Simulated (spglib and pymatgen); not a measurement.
Space group Fm-3m (No. 225); a = b = c = 11.452 Å, α = β = γ = 90.00°

```json
[
 {"atom": "Cs", "site": "8c", "symmetry": "-43m", "x": "0.2500", "y": "0.2500", "z": "0.2500"},
 {"atom": "Li", "site": "4b", "symmetry": "m-3m", "x": "0.5000", "y": "0.5000", "z": "0.5000"},
 {"atom": "La", "site": "4a", "symmetry": "m-3m", "x": "0.0000", "y": "0.0000", "z": "0.0000"},
 {"atom": "Br", "site": "24e", "symmetry": "4m.m", "x": "0.0000", "y": "0.0000", "z": "0.2557"}
]
```

Task: Generate every atomic position in the conventional cell.

Result: 40 atoms, in fractional coordinates:

| atom | x | y | z |
|---|---|---|---|
| Cs | 0.2500 | 0.2500 | 0.2500 |
| Cs | 0.2500 | 0.2500 | 0.7500 |
| Cs | 0.2500 | 0.7500 | 0.2500 |
| Cs | 0.2500 | 0.7500 | 0.7500 |
| Cs | 0.7500 | 0.2500 | 0.2500 |
| Cs | 0.7500 | 0.2500 | 0.7500 |
| Cs | 0.7500 | 0.7500 | 0.2500 |
| Cs | 0.7500 | 0.7500 | 0.7500 |
| Li | 0.0000 | 0.0000 | 0.5000 |
| Li | 0.0000 | 0.5000 | 0.0000 |
| Li | 0.5000 | 0.0000 | 0.0000 |
| Li | 0.5000 | 0.5000 | 0.5000 |
| La | 0.0000 | 0.0000 | 0.0000 |
| La | 0.0000 | 0.5000 | 0.5000 |
| La | 0.5000 | 0.0000 | 0.5000 |
| La | 0.5000 | 0.5000 | 0.0000 |
| Br | 0.0000 | 0.0000 | 0.2557 |
| Br | 0.0000 | 0.0000 | 0.7443 |
| Br | 0.0000 | 0.2443 | 0.5000 |
| Br | 0.0000 | 0.2557 | 0.0000 |
| Br | 0.0000 | 0.5000 | 0.2443 |
| Br | 0.0000 | 0.5000 | 0.7557 |
| Br | 0.0000 | 0.7443 | 0.0000 |
| Br | 0.0000 | 0.7557 | 0.5000 |
| Br | 0.2443 | 0.0000 | 0.5000 |
| Br | 0.2443 | 0.5000 | 0.0000 |
| Br | 0.2557 | 0.0000 | 0.0000 |
| Br | 0.2557 | 0.5000 | 0.5000 |
| Br | 0.5000 | 0.0000 | 0.2443 |
| Br | 0.5000 | 0.0000 | 0.7557 |
| Br | 0.5000 | 0.2443 | 0.0000 |
| Br | 0.5000 | 0.2557 | 0.5000 |
| Br | 0.5000 | 0.5000 | 0.2557 |
| Br | 0.5000 | 0.5000 | 0.7443 |
| Br | 0.5000 | 0.7443 | 0.5000 |
| Br | 0.5000 | 0.7557 | 0.0000 |
| Br | 0.7443 | 0.0000 | 0.0000 |
| Br | 0.7443 | 0.5000 | 0.5000 |
| Br | 0.7557 | 0.0000 | 0.5000 |
| Br | 0.7557 | 0.5000 | 0.0000 |

Structure: Materials Project mp-1245352, relaxed with DFT. (spglib and pymatgen; tolerance 0.01 Å.)
